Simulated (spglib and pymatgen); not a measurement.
## YbCrSb₃: one structure

```
YbCrSb3
1.0
   13.14951     0.00000     0.00000
    0.00000     6.22353     0.00000
    0.00000     0.00000     6.02671
Yb Cr Sb
4 4 12
Direct
  0.69157   0.50176   0.25000
  0.30843   0.49824   0.75000
  0.69157   0.99824   0.75000
  0.30843   0.00176   0.25000
  0.09597   0.75000   0.50000
  0.90403   0.25000   0.50000
  0.90403   0.25000   0.00000
  0.09597   0.75000   0.00000
  0.49796   0.75000   0.00000
  0.50204   0.25000   0.00000
  0.50204   0.25000   0.50000
  0.49796   0.75000   0.50000
  0.93616   0.89276   0.75000
  0.06384   0.10724   0.25000
  0.93616   0.60724   0.25000
  0.06384   0.39276   0.75000
  0.78410   0.50404   0.75000
  0.21590   0.49596   0.25000
  0.78410   0.99596   0.25000
  0.21590   0.00404   0.75000
```

Q: Determine the space group and list the independent atoms.

A: Orthorhombic, point group mmm, Pearson symbol oP20; the primitive cell holds 20 atoms. Sites, in one of the equivalent choices of origin:

Space group Pbcm (No. 57); a = 13.150 Å, b = 6.224 Å, c = 6.027 Å, α = β = γ = 90.00°

```
atom  site  symmetry       x       y       z
----  ----  --------  ------  ------  ------
Yb      4d       ..m  0.3084  0.0018  0.2500
Cr      4c       2..  0.0960  0.7500  0.0000
Sb      4c       2..  0.5020  0.2500  0.0000
Sb      4d       ..m  0.0638  0.1072  0.2500
Sb      4d       ..m  0.2159  0.4960  0.2500
```

The structure is the DFT-relaxed one (GGA, GGA+U or r2SCAN) of Materials Project entry mp-19829. By spglib and pymatgen, symprec 0.01 Å.
